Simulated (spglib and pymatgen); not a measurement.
**NaHfScO$_{4}$: one structure**

Space group Pmc2₁ (No. 26); a = 3.187 Å, b = 11.309 Å, c = 9.596 Å, α = β = γ = 90.00°

| atom | site | symmetry | x | y | z |
|---|---|---|---|---|---|
| Na | 2b | m.. | 0.5000 | 0.0999 | 0.2556 |
| Na | 2a | m.. | 0.0000 | 0.5993 | 0.2434 |
| Hf | 2a | m.. | 0.0000 | 0.3614 | 0.0667 |
| Hf | 2a | m.. | 0.0000 | 0.1447 | 0.5798 |
| Sc | 2b | m.. | 0.5000 | 0.1378 | 0.9315 |
| Sc | 2b | m.. | 0.5000 | 0.3569 | 0.4208 |
| O | 2b | m.. | 0.5000 | 0.4027 | 0.2034 |
| O | 2a | m.. | 0.0000 | 0.0972 | 0.7902 |
| O | 2b | m.. | 0.5000 | 0.7352 | 0.1177 |
| O | 2a | m.. | 0.0000 | 0.2325 | 0.3875 |
| O | 2b | m.. | 0.5000 | 0.6738 | 0.4273 |
| O | 2a | m.. | 0.0000 | 0.1785 | 0.0736 |
| O | 2b | m.. | 0.5000 | 0.0356 | 0.5216 |
| O | 2a | m.. | 0.0000 | 0.4689 | 0.4809 |

### Question
List the spots of the zero-order Laue zone for the beam along [111].

### Answer
one of each Friedel pair, out to 0.77 1/Å (kinematic intensities, thin crystal, no double diffraction; above 0.5 % of the strongest):

```json
[
 {"hkl": "0 2 -2", "g (1/Å)": "0.273", "d (Å)": "3.658", "I (%)": "8.7"},
 {"hkl": "1 -1 0", "g (1/Å)": "0.326", "d (Å)": "3.067", "I (%)": "2.2"},
 {"hkl": "1 -2 1", "g (1/Å)": "0.375", "d (Å)": "2.667", "I (%)": "100"},
 {"hkl": "1 1 -2", "g (1/Å)": "0.387", "d (Å)": "2.584", "I (%)": "2.2"},
 {"hkl": "0 3 -3", "g (1/Å)": "0.410", "d (Å)": "2.439", "I (%)": "5.3"},
 {"hkl": "1 -3 2", "g (1/Å)": "0.461", "d (Å)": "2.170", "I (%)": "4.5"},
 {"hkl": "1 2 -3", "g (1/Å)": "0.477", "d (Å)": "2.097", "I (%)": "17"},
 {"hkl": "0 4 -4", "g (1/Å)": "0.547", "d (Å)": "1.829", "I (%)": "8.5"},
 {"hkl": "1 -4 3", "g (1/Å)": "0.567", "d (Å)": "1.764", "I (%)": "2.1"},
 {"hkl": "1 3 -4", "g (1/Å)": "0.585", "d (Å)": "1.708", "I (%)": "1.8"},
 {"hkl": "2 -2 0", "g (1/Å)": "0.652", "d (Å)": "1.534", "I (%)": "2.9"},
 {"hkl": "2 0 -2", "g (1/Å)": "0.661", "d (Å)": "1.512", "I (%)": "29"},
 {"hkl": "1 4 -5", "g (1/Å)": "0.704", "d (Å)": "1.421", "I (%)": "0.8"},
 {"hkl": "2 1 -3", "g (1/Å)": "0.707", "d (Å)": "1.415", "I (%)": "0.8"},
 {"hkl": "2 -4 2", "g (1/Å)": "0.750", "d (Å)": "1.333", "I (%)": "7.0"},
 {"hkl": "2 2 -4", "g (1/Å)": "0.774", "d (Å)": "1.292", "I (%)": "8.5"}
]
```

The structure is the DFT-relaxed one (GGA, GGA+U or r2SCAN) of Materials Project entry mp-1220764. By spglib and pymatgen, symprec 0.01 Å.
